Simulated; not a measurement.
# Grain boundary: AlN (zinc blende, the less common polytype), Σ7 (111) twist

The numbers are results of PBE (plane waves to 420 eV, PAW), not measurements.

Neutral model bicrystal of 130 atoms with two boundaries 12.756 Å apart; in-plane vectors held at the bulk lattice, atoms and the length along the normal relaxed; energies against the perfect crystal on the same in-plane k-mesh, with unlike sampling along the normal. The start was the one ranked first by a machine-learned potential among up to 14. k-points: Γ-centred 3×3×1 mesh; occupations: Fermi-Dirac, 0.050 eV; spin polarisation not allowed. No spin-orbit coupling.

Other starts may relax lower; the energy is an upper bound for this boundary.

```yaml
misorientation: 38.21°
boundary energy (mean of the two boundaries): 3.51 J/m²
excess_volume_per_area: about 1.0 Å
number of neighbours within 2.246 Å: 3 for 20 atoms, 4 for 110 atoms
mean Al-N distance (least to greatest): 1.900 Å (1.739 to 2.202)
mean_bond_angle_and_its_spread: 109.8° ± 6.9°
Kohn-Sham gap of the cell on its k-mesh: 1.04 eV
weight_of_the_highest_filled_level_on_the_atoms_near_the_boundaries: 0.80
weight_of_the_lowest_empty_level_on_the_atoms_near_the_boundaries: 0.14
```
